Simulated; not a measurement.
## (KCl)1(SrS)2 [001] superlattice, started as rocksalt type: from the cell to its phonons

How does (KCl)1(SrS)2 [001] superlattice, started as rocksalt type vibrate, and is this structure a minimum?

Calculated with an electronic-structure code; DFT PBEsol, scalar-relativistic, plane waves, PAW.

Report form: the programs' logs are mostly left out.

The structure was built from a prototype and need not be the compound's stable phase.

## 1. Starting point

The structure is tetragonal, space group I4/mmm (No. 139). Conventional cell: a = 4.320 Å, b = 4.320 Å, c = 18.330 Å, α = 90.00°, β = 90.00°, γ = 90.00°. Cl has 2 Sr at 3.05 Å and 4 K at 3.06 Å nearest. Nearest to K lie 2 S at 3.05 Å and 4 Cl at 3.06 Å. S has 1 K at 3.05 Å and 5 Sr at 3.06 Å nearest. Nearest to Sr lie 1 Cl at 3.05 Å and 5 S at 3.06 Å. Farther neighbours and most contacts between anions are not listed.

## 2. Relaxation

Harmonic phonons are second derivatives at a point where the forces vanish, and they are wanted at zero stress, so atoms and cell are relaxed first.

Input file input.yaml:

```yaml
crystal:
  lattice:
    - [3.055, 3.055, 0.0]
    - [-3.055, 3.055, 0.0]
    - [3.055, 0.0, 9.165]
  atoms:
    - { symbol: Cl, position: [0.5, 0.5, 0.0] }
    - { symbol: K, position: [0.0, 0.0, 0.0] }
    - { symbol: S, position: [0.833333, 0.166667, 0.333333] }
    - { symbol: S, position: [0.166667, 0.833333, 0.666667] }
    - { symbol: Sr, position: [0.333333, 0.666667, 0.333333] }
    - { symbol: Sr, position: [0.666667, 0.333333, 0.666667] }
kpoints:
  mp_grid: { grid: [6, 6, 6] }
hamiltonian:
  xc: pbesol
scf:
  occupations: { method: gaussian, width: 0.02 }
output:
  forces: true
  stress: true
  eigenvalues: true
  write_density: true
  write_potential: true
  elf: true
  volumetric_format: npy
relax:
  adjacent_minimum: "off"
  f_tol: 0.005
  max_steps: 80
  cell: { stress_tol: 0.05 }
```

Run with:

```console
> dft run input.yaml --threads 8 --pin off --max-ram 14336MiB --backend cpu --events-out ev --progress --plain --runs-dir out
```

The job ended after 59 s (8 threads of Arm Neoverse N1, shared host; peak memory 0.68 GiB; 2.4 min of CPU time).

Step by step:

```csv
step,energy less that of the first step (eV),largest force component (eV/Å),pressure (GPa),volume (Å³)
1,0.0000,0.3065,-1.73,171.07
2,-0.0603,0.2370,0.92,161.74
3,-0.0756,0.0886,-0.12,164.91
4,-0.0772,0.0210,-0.03,164.68
5,-0.0774,0.0026,0.00,164.57
6*,-0.0773,0.0026,0.00,164.57
```

Relaxation steps marked * repeat the geometry before them on a plane-wave basis chosen anew for their cell, so energy and pressure can jump there.

The run keeps the 16 symmetry operations that it works with, so distortions that break them were not tested.

```csv
"conventional cell, symmetrised",before,after,change
a (Å),4.320,4.242,-1.8 %
b (Å),4.320,4.242,-1.8 %
c (Å),18.330,18.295,-0.2 %
volume (Å³/atom),28.51,27.43,-3.8 %
```

The atoms that moved most (Å, as changes of fractional coordinates times the final cell):

```csv
atom,dx,dy,dz,length
Sr5,0.000,0.000,0.056,0.056
Sr6,0.000,0.000,-0.056,0.056
S4,0.000,0.000,-0.055,0.055
S3,0.000,0.000,0.055,0.055
```

This step gave:

| Item | Value |
| --- | --- |
| pressure | 0.004823 GPa |
| gap on the k-mesh | 2.615 eV |
| volume per atom | 27.43 Å³ |
| direct gap on mesh | 2.650 eV |

Valence density in the ac plane of the conventional cell at fractional y = 0.000, with atoms of Cl and K and S and Sr within 0.2 Å of it. It is the smooth field of the valence electrons, not physical close to the nuclei.

Values in e/Å³, 24 rows by 14 columns, each cell a mean:
```
3.0 2.3 1.1 0.3 0.1 0.0 0.0 0.0 0.0 0.0 0.1 0.6 1.7 2.8
0.3 0.2 0.1 0.1 0.0 0.0 0.0 0.0 0.0 0.0 0.0 0.1 0.2 0.2
0.4 0.4 0.2 0.1 0.1 0.0 0.0 0.0 0.0 0.1 0.1 0.2 0.3 0.4
0.7 1.0 0.9 0.5 0.2 0.1 0.0 0.0 0.1 0.1 0.3 0.6 1.0 0.8
0.8 1.0 0.8 0.4 0.2 0.1 0.0 0.0 0.1 0.1 0.3 0.6 1.0 0.9
0.4 0.3 0.2 0.1 0.1 0.0 0.0 0.0 0.0 0.1 0.1 0.2 0.3 0.4
0.8 0.6 0.3 0.1 0.0 0.0 0.0 0.0 0.0 0.0 0.1 0.2 0.4 0.7
2.0 2.4 1.6 0.5 0.1 0.1 0.0 0.0 0.0 0.1 0.3 1.0 2.1 2.3
2.1 1.9 1.1 0.4 0.1 0.0 0.0 0.0 0.0 0.1 0.2 0.6 1.5 2.1
0.3 0.2 0.1 0.1 0.0 0.0 0.0 0.0 0.0 0.0 0.0 0.1 0.2 0.3
0.6 0.5 0.3 0.1 0.1 0.0 0.0 0.0 0.0 0.0 0.1 0.2 0.4 0.5
1.0 1.5 1.2 0.5 0.2 0.1 0.0 0.0 0.0 0.1 0.3 0.8 1.5 1.3
1.2 1.4 1.0 0.4 0.2 0.1 0.0 0.0 0.0 0.1 0.2 0.6 1.3 1.4
0.3 0.3 0.2 0.1 0.0 0.0 0.0 0.0 0.0 0.0 0.1 0.1 0.2 0.3
0.5 0.4 0.2 0.1 0.0 0.0 0.0 0.0 0.0 0.0 0.0 0.1 0.3 0.5
2.1 2.3 1.4 0.5 0.1 0.1 0.0 0.0 0.0 0.1 0.2 0.8 1.9 2.3
2.1 2.2 1.3 0.4 0.1 0.0 0.0 0.0 0.0 0.1 0.2 0.8 1.8 2.2
0.5 0.3 0.2 0.1 0.0 0.0 0.0 0.0 0.0 0.0 0.1 0.1 0.3 0.4
0.6 0.5 0.3 0.2 0.1 0.1 0.0 0.0 0.0 0.1 0.1 0.2 0.4 0.6
0.6 1.0 0.9 0.5 0.2 0.1 0.1 0.0 0.1 0.1 0.3 0.7 1.0 0.8
0.9 0.9 0.7 0.4 0.2 0.1 0.0 0.0 0.1 0.1 0.3 0.5 0.9 0.9
0.3 0.2 0.2 0.1 0.1 0.0 0.0 0.0 0.0 0.0 0.1 0.1 0.2 0.3
0.6 0.4 0.2 0.1 0.0 0.0 0.0 0.0 0.0 0.0 0.0 0.1 0.3 0.5
3.6 3.0 1.4 0.4 0.1 0.0 0.0 0.0 0.0 0.0 0.2 0.8 2.2 3.4
```
Columns run along a (4.2 Å), rows up along c (18.3 Å), edges of the conventional cell, whose origin can differ from the input's. Atoms in or near the plane, at fractional coordinates: Cl at (0.00, 0.50), K at (0.00, 0.00), S at (0.00, 0.17), S at (0.00, 0.83), Sr at (0.00, 0.67), Sr at (0.00, 0.33).

Electrostatic potential energy in the ac plane of the conventional cell at fractional y = 0.000, with atoms of Cl and K and S and Sr within 0.2 Å of it. With pseudopotentials it is smooth inside the atoms' cores, unlike the true potential.

Ten even steps from '0' (-60 eV) to '9' (10 eV), each cell a mean:
```
34789999999854
99999999999999
89999999999999
54699999999854
55799999999854
99999999999999
67899999999887
00379999998610
12589999998731
88999999999998
88999999999998
23699999999842
34799999999863
99999999999999
78899999999987
01479999998620
01489999998620
88999999999988
88999999999998
54689999999754
55799999999865
99999999999999
88999999999998
23689999999753
```
Columns run along a (4.2 Å; values clipped at the 3rd and 97th percentile), rows up along c (18.3 Å), edges of the conventional cell, whose origin can differ from the input's. Atoms in or near the plane, at fractional coordinates: Cl at (0.00, 0.50), K at (0.00, 0.00), S at (0.00, 0.17), S at (0.00, 0.83), Sr at (0.00, 0.67), Sr at (0.00, 0.33).

ELF in the ac plane of the conventional cell at fractional y = 0.000, with atoms of Cl and K and S and Sr within 0.2 Å of it. It is the smooth field of the valence electrons, not physical close to the nuclei.

Ten even steps from '0' (0.01) to '9' (0.85), each cell a mean:
```
99951000003799
32100000000123
88765200136788
47998410269995
57998410268996
77653100024667
65310000000245
47971000004895
79851000002798
32100000000123
88753100014678
68997300158997
89997200148998
66532000012456
54310000000135
58961000003897
68961000003897
43210000000134
88875200136788
36998410269984
68998410268997
66653100024566
54310000000235
89961000004899
```
Columns run along a (4.2 Å), rows up along c (18.3 Å), edges of the conventional cell, whose origin can differ from the input's. Atoms in or near the plane, at fractional coordinates: Cl at (0.00, 0.50), K at (0.00, 0.00), S at (0.00, 0.17), S at (0.00, 0.83), Sr at (0.00, 0.67), Sr at (0.00, 0.33).

In this step the volume went from 28.51 to 27.43 Å³/atom.

## 3. Tight relaxation

Phonons need a cell at rest on their own settings, so the relaxation is repeated with tight tolerances on forces and stress on the k mesh and occupations of the first response run.

Input file input.yaml:

```yaml
crystal:
  lattice:
    - [2.9992341056, 2.9992341056, 0.0]
    - [-2.9992341056, 2.9992341056, 0.0]
    - [2.9992341056, 0.0, 9.1473851759]
  atoms:
    - { symbol: Cl, position: [0.5, 0.5, 0.0] }
    - { symbol: K, position: [0.0, 0.0, 0.0] }
    - { symbol: S, position: [0.8303315113, 0.1696684887, 0.3393369775] }
    - { symbol: S, position: [0.1696684887, 0.8303315113, 0.6606630225] }
    - { symbol: Sr, position: [0.3302933918, 0.6697066082, 0.3394132163] }
    - { symbol: Sr, position: [0.6697066082, 0.3302933918, 0.6605867837] }
kpoints:
  mp_grid: { grid: [8, 8, 8] }
hamiltonian:
  xc: pbesol
scf:
  occupations: { method: fixed }
output:
  forces: true
  stress: true
  eigenvalues: true
  write_density: true
  write_potential: true
  elf: true
  volumetric_format: npy
relax:
  adjacent_minimum: "off"
  f_tol: 0.001
  max_steps: 60
  cell: { stress_tol: 0.01 }
```

It took 64 s on 8 threads; peak memory 0.75 GiB.

Little changed from the start: no atom moved by 0.005 Å and no cell edge by 0.1 %.

Numbers from this step:

* pressure: -1.85e-4 GPa

ELF in the ac plane of the conventional cell at fractional y = 0.000, with atoms of Cl and K and S and Sr within 0.2 Å of it. It is the smooth field of the valence electrons, not physical close to the nuclei.

Ten even steps from '_' (0.01) to '@' (0.85), each cell a mean:
```
@@@@@@++..__________--##@@@@
--::..________________..::--
%%%%##**++::____..--**##%%%%
==##@@@@%%==..__::**@@@@@@++
++##@@@@%%==..__::**%%@@@@**
####**++--..______::==****##
**++--..______________::==++
==##@@##..__________==%%@@++
##@@%%++..__________::##@@%%
--::..________________..::--
%%%%##++--..______..==**##%%
**%%@@@@##--____..++%%@@@@##
%%@@@@@@##::____..==%%@@@@%%
****++--::________..::==++**
++==--..______________..--++
++%%@@**..__________--%%@@##
**%%@@**..__________--%%@@##
==--::..______________..--==
%%%%%%##++::____..--**##%%%%
--**@@@@%%==..__::**@@@@%%==
**%%@@@@%%==..__::**%%@@@@##
****++++--..______::==++****
++==--..______________::--++
%%@@@@**..__________==%%@@@@
```
Columns run along a (4.2 Å), rows up along c (18.3 Å), edges of the conventional cell, whose origin can differ from the input's. Atoms in or near the plane, at fractional coordinates: Cl at (0.00, 0.50), K at (0.00, 0.00), S at (0.00, 0.17), S at (0.00, 0.83), Sr at (0.00, 0.67), Sr at (0.00, 0.33).

Valence density in the ac plane of the conventional cell at fractional y = 0.000, with atoms of Cl and K and S and Sr within 0.2 Å of it. It is the smooth field of the valence electrons, not physical close to the nuclei.

Ten even steps from '0' (0.0 e/Å³) to '9' (3.6 e/Å³), each cell a mean:
```
86200000000147
00000000000000
10000000000001
12210000000122
22210000000122
10000000000001
21000000000011
56410000000256
55200000000145
00000000000000
11000000000001
24310000000243
33210000000133
00000000000000
11000000000001
56310000000256
55310000000246
10000000000001
11000000000011
12210000000122
22110000000122
00000000000000
11000000000001
98310000000259
```
Columns run along a (4.2 Å), rows up along c (18.3 Å), edges of the conventional cell, whose origin can differ from the input's. Atoms in or near the plane, at fractional coordinates: Cl at (0.00, 0.50), K at (0.00, 0.00), S at (0.00, 0.17), S at (0.00, 0.83), Sr at (0.00, 0.67), Sr at (0.00, 0.33).

Electrostatic potential energy in the ac plane of the conventional cell at fractional y = 0.000, with atoms of Cl and K and S and Sr within 0.2 Å of it. With pseudopotentials it is smooth inside the atoms' cores, unlike the true potential.

Values in eV, 24 rows by 14 columns, each cell a mean:
```
-33 -26 -11   1   6   8   9   9   9   7   5  -3 -19 -30
  4   5   7   8   9   9   9   9   9   9   8   7   6   4
  2   5   8   9  10  10   9   9   9  10  10   9   6   3
-25 -26 -13   3   9   9   9   9   9   9   7  -3 -21 -26
-25 -24 -11   4   9   9   9   9   9   9   7  -1 -19 -25
  3   5   7   9   9  10  10  10  10  10   9   8   6   4
-13  -7   0   4   7   8   9   9   9   8   6   2  -3 -11
-60 -57 -35  -6   3   7   9   9   8   6   0 -16 -49 -59
-49 -43 -21  -3   4   7   9   9   8   6   2  -9 -33 -47
  1   2   4   6   8   9   9   9   9   8   7   5   3   1
  0   3   6   8   9   9   9   9   9   9   9   8   5   1
-45 -36 -15   3   8   9   9   9   9   9   7  -3 -26 -42
-36 -28  -9   5   8   9   9   9   9   9   7   0 -18 -33
  4   6   7   8   9   9   9   9   9   9   9   8   7   5
 -6  -3   2   5   7   8   9   9   9   8   6   3   0  -5
-58 -53 -30  -5   3   7   9   9   8   6   0 -14 -44 -56
-56 -50 -27  -4   4   7   9   9   8   6   1 -12 -40 -54
 -3   0   3   6   8   9   9  10   9   8   7   5   2  -2
 -3   1   6   9  10  10  10   9  10  10   9   8   4  -1
-25 -28 -16   2   8   9   9   9   9   9   7  -4 -25 -27
-23 -20  -7   5   9   9   9   9   9   9   8   1 -14 -23
  6   7   9   9  10  10   9   9   9  10  10   9   8   7
 -2   1   5   7   8   9   9   9   9   9   8   6   3  -1
-40 -33 -16   0   6   8   9   9   8   7   4  -6 -25 -37
```
Columns run along a (4.2 Å; values clipped at the 3rd and 97th percentile), rows up along c (18.3 Å), edges of the conventional cell, whose origin can differ from the input's. Atoms in or near the plane, at fractional coordinates: Cl at (0.00, 0.50), K at (0.00, 0.00), S at (0.00, 0.17), S at (0.00, 0.83), Sr at (0.00, 0.67), Sr at (0.00, 0.33).

The largest force component left is 0.35 meV/Å and the pressure is 0.000 GPa, within the tolerances set. The cell now holds 27.43 Å³/atom.

## 4. Modes at Γ

The zone centre is the only wavevector solved here; it holds the modes that light can see, as far as symmetry allows. The response to a homogeneous field gives the Born charges and the dielectric tensor, and its change with displacement the Raman tensors.

Input file input.yaml:

```yaml
crystal:
  lattice:
    - [2.9988910641, 2.9988910641, 0.0]
    - [-2.9988910641, 2.9988910641, 0.0]
    - [2.9988910641, 0.0, 9.1516395634]
  atoms:
    - { symbol: Cl, position: [0.5, 0.5, 0.0] }
    - { symbol: K, position: [0.0, 0.0, 0.0] }
    - { symbol: S, position: [0.8302933973, 0.1697066027, 0.3394132054] }
    - { symbol: S, position: [0.1697066027, 0.8302933973, 0.6605867946] }
    - { symbol: Sr, position: [0.33026525, 0.66973475, 0.3394695001] }
    - { symbol: Sr, position: [0.66973475, 0.33026525, 0.6605304999] }
kpoints:
  mp_grid: { grid: [8, 8, 8] }
hamiltonian:
  xc: pbesol
scf:
  occupations: { method: fixed }
output:
  eigenvalues: true
phonons:
  method: dfpt
  dielectric: true
  rigid_motions: translations
  raman: true
```

Wall time 36 min (8 threads); peak memory 5.5 GiB; 3.7 h of CPU time.

Numbers from this step:

- sum-rule residual before enforcement: 2.73e-4 eV/Å²
- miss of the charge sum rule: 0.006703 e
- estimated error of the dielectric tensor: 0.01226
- estimated error of the Born charges: 0.01234 e
- point group: 4/mmm
- highest optical mode at the zone centre (no LO-TO term): 214.1 cm⁻¹
- lowest optical zone-centre mode: 61.9 cm⁻¹
- mean high-frequency dielectric constant: 3.923
- largest Born charge (third of the trace): 2.308 e
- mean static dielectric constant: 9.589
- top of the zone-centre spectrum with the field: 271.2 cm⁻¹

Without the LO-TO term. Patterns of degenerate modes are one choice out of their space. Modes at Γ, with each element's share of the kinetic energy:

```csv
mode,frequency (cm⁻¹),symmetry,Cl %,K %,S %,Sr %
1,0.0,acoustic,11,12,20,56
2,0.0,acoustic,11,12,20,56
3,0.0,acoustic,11,12,20,56
4,61.9,Eu,35,41,6,18
5,61.9,Eu,35,41,6,18
6,73.3,Eg,0,0,20,80
7,73.3,Eg,0,0,20,80
8,114.7,A2u,77,1,0,22
9,135.2,A1g,0,0,0,100
10,150.4,A2u,5,86,1,8
11,175.9,Eu,1,1,72,26
12,175.9,Eu,1,1,72,26
13,182.2,Eg,0,0,80,20
14,182.2,Eg,0,0,80,20
15,191.3,Eu,53,45,1,0
16,191.3,Eu,53,45,1,0
17,212.2,A1g,0,0,100,0
18,214.1,A2u,7,1,79,14
```

Displacements in mode 4 (61.9 cm⁻¹), the largest set to 1:
```
Cl1 -0.25  0.97  0.00
K2  -0.26  1.00  0.00
S3   0.08 -0.29  0.00
S4   0.08 -0.29  0.00
Sr5  0.08 -0.31  0.00
Sr6  0.08 -0.31  0.00
```

Displacements in mode 13 (182.2 cm⁻¹), the largest set to 1:
```
Cl1  0.00  0.00  0.00
K2   0.00  0.00  0.00
S3  -0.22  1.00  0.00
S4   0.22 -1.00  0.00
Sr5  0.07 -0.30  0.00
Sr6 -0.07  0.30  0.00
```

Optical modes at the zone centre, without and with the macroscopic field of the longitudinal modes; each column is sorted by frequency, so a row need not hold one and the same mode. Modes with and without the field, by row:

```csv
rank among optical modes,no field (cm⁻¹),"q along (1, 0, 0) (cm⁻¹)","q along (0, 0, 1) (cm⁻¹)"
1,61.9,61.9,61.9
2,61.9,61.9,61.9
3,73.3,73.3,73.3
4,73.3,73.3,73.3
5,114.7,114.7,135.2
6,135.2,135.2,136.8
7,150.4,150.4,164.4
8,175.9,175.9,175.9
9,175.9,182.2,175.9
10,182.2,182.2,182.2
11,182.2,190.6,182.2
12,191.3,191.3,191.3
13,191.3,212.2,191.3
14,212.2,214.1,212.2
15,214.1,271.2,266.2
```

Born charge (rows field, columns displacement) (e), principal values of the symmetric part by kind of site:

```csv
atom,atoms with these values,low,middle,high,mean
Cl1,1,-1.80,-1.06,-1.06,-1.31
K2,1,1.07,1.07,1.32,1.16
S3,2,-2.46,-2.46,-1.78,-2.23
Sr5,2,2.02,2.45,2.45,2.31
```

In full for S3:

```
-2.46  0.00  0.00
 0.00 -2.46  0.00
 0.00  0.00 -1.78
```

High-frequency dielectric tensor:

```
4.06 0.00 0.00
0.00 4.06 0.00
0.00 0.00 3.66
```

Static dielectric tensor (ions relaxed, fixed cell):

```
9.58 0.00 0.00
0.00 9.58 0.00
0.00 0.00 9.61
```

Transverse modes. Lines of the infrared spectrum (strongest = 100):

```csv
position (cm⁻¹),label,relative intensity
62,Eu,0.0
73,Eg,0.0
115,A2u,16
135,A1g,0.0
150,A2u,4.2
176,Eu,100
182,Eg,0.0
191,Eu,3.9
212,A1g,0.0
214,A2u,19
```

Activity x (w_L - w)^4 (n + 1)/w, 532 nm, 300 K; modes without the macroscopic field alone. Raman lines, with heights relative to the strongest:

```csv
position (cm⁻¹),label,relative intensity
62,Eu,0.0
73,Eg,2.2
115,A2u,0.0
135,A1g,100
150,A2u,0.0
176,Eu,0.0
182,Eg,0.5
191,Eu,0.0
212,A1g,7.2
214,A2u,0.0
```

Before it was imposed, the acoustic sum rule was missed by 2.7e-4 eV/Å² and the charge sum rule by 0.0067 e. Small misses are needed for a sound result but don't prove that mesh and cutoff are converged. The lowest optical mode is real, 61.9 cm⁻¹.

## 5. Another isotope, element Cl, natural mass 35.45 amu

An isotope changes the mass and not the force constants, so no new electronic calculation is needed; the shifts show which modes move this element.

The same force constants with the mass of Cl changed from 35.450 to 36.966 u (phonopy, no LO-TO term). Both lists are sorted by frequency; levels can cross, so a row need not hold one and the same mode. Modes under 3 cm⁻¹ are left out. Isotope shifts, by row:

```csv
q,rank,natural mass (cm⁻¹),changed mass (cm⁻¹)
0 0 0,4,61.9,61.44
0 0 0,5,61.9,61.44
0 0 0,6,73.27,73.27
0 0 0,7,73.27,73.27
0 0 0,8,114.7,112.8
0 0 0,9,135.2,135.2
0 0 0,10,150.4,150.3
0 0 0,11,175.9,175.9
0 0 0,12,175.9,175.9
0 0 0,13,182.2,182.2
0 0 0,14,182.2,182.2
0 0 0,15,191.3,189.2
0 0 0,16,191.3,189.2
0 0 0,17,212.2,212.2
0 0 0,18,214.1,213.8
```

A mode of this element alone would shift by -2.07 %. The highest zone-centre frequency without the field goes from 214.1 to 213.8 cm⁻¹ (-0.1 %). The product of the frequency ratios over all optical modes at Γ is 0.946; the product rule, (m/m′)^(3k/2) (M′/M)^(3/2) with k = 1 such atoms and M the mass of the cell, gives 0.946.

## 6. Another isotope, element K, natural mass 39.0983 amu

The same for K, from 39.10 to 40.96 u.

The same force constants with the mass of K changed from 39.098 to 40.962 u (phonopy, no LO-TO term). Both lists are sorted by frequency; levels can cross, so a row need not hold one and the same mode. Modes under 3 cm⁻¹ are left out. Isotope shifts, by row:

```csv
q,rank,natural mass (cm⁻¹),changed mass (cm⁻¹)
0 0 0,4,61.9,61.3
0 0 0,5,61.9,61.3
0 0 0,6,73.27,73.27
0 0 0,7,73.27,73.27
0 0 0,8,114.7,114.6
0 0 0,9,135.2,135.2
0 0 0,10,150.4,147.5
0 0 0,11,175.9,175.9
0 0 0,12,175.9,175.9
0 0 0,13,182.2,182.2
0 0 0,14,182.2,182.2
0 0 0,15,191.3,189.3
0 0 0,16,191.3,189.3
0 0 0,17,212.2,212.2
0 0 0,18,214.1,214
```

A mode of this element alone would shift by -2.30 %. The highest zone-centre frequency without the field goes from 214.1 to 214.0 cm⁻¹ (-0.0 %). The product of the frequency ratios over all optical modes at Γ is 0.941; the product rule, (m/m′)^(3k/2) (M′/M)^(3/2) with k = 1 such atoms and M the mass of the cell, gives 0.941.

## 7. Another isotope, element S, natural mass 32.06 amu

The same for S, from 32.06 to 33.97 u.

A mode of this element alone would shift by -2.85 %. The highest zone-centre frequency without the field goes from 214.1 to 209.3 cm⁻¹ (-2.2 %). The product of the frequency ratios over all optical modes at Γ is 0.856; the product rule, (m/m′)^(3k/2) (M′/M)^(3/2) with k = 2 such atoms and M the mass of the cell, gives 0.856.

## 8. Another isotope, element Sr, natural mass 87.62 amu

The same for Sr, from 87.62 to 85.91 u.

A mode of this element alone would shift by +0.99 %. The highest zone-centre frequency without the field goes from 214.1 to 214.3 cm⁻¹ (+0.1 %). The product of the frequency ratios over all optical modes at Γ is 1.044; the product rule, (m/m′)^(3k/2) (M′/M)^(3/2) with k = 2 such atoms and M the mass of the cell, gives 1.044.

## 9. Results

| Item | Value |
| --- | --- |
| space group after relaxation (within 0.01 Å) | I4/mmm |
| volume per atom | 27.4 Å³ |
| gap on the k-mesh | 2.61 eV |
| highest optical mode at the zone centre (no LO-TO term) | 214 cm⁻¹ |
| top of the zone-centre spectrum with the field | 271 cm⁻¹ |
| lowest optical zone-centre mode | 61.9 cm⁻¹ |
| mean high-frequency dielectric constant | 3.92 |
| mean static dielectric constant | 9.59 |
| largest Born charge (third of the trace) | 2.31 e |
| imaginary modes at Γ (the only wavevector solved) | none |

In words: The structure is stable against zone-centre distortions, since no mode there is imaginary; other wavevectors were not solved, so zone-boundary instabilities are untested. Without the field, the optical modes at Γ span 62 to 214 cm⁻¹. No dispersion was computed. The highest mode in this list at Γ, 214.1 cm⁻¹, is mostly motion of S (79 % of the kinetic energy). With the macroscopic field of the longitudinal modes the top of the zone-centre spectrum lies at 271 cm⁻¹, against 214 cm⁻¹ without it. Lattice motion raises the mean dielectric constant from 3.923 to 9.589. The strongest infrared line is at 176 cm⁻¹. Averaged over orientations, the strongest Raman line at 532 nm and 300 K is at 135 cm⁻¹. The starting cell was built on a prototype and not taken from a measurement, so the phase need not exist. These are harmonic frequencies at zero temperature: anharmonic shifts, linewidths and thermal expansion are left out.

[Logs are printed without paths, hosts, clocks, repeated set-up lines and the standing remarks that a program may print on its own settings, such as how far it seeks lower states.]

[Hosts, paths, dates, database ids (printed as entryN), source tags and the programs' standing remarks are cut or masked in the printed files.]
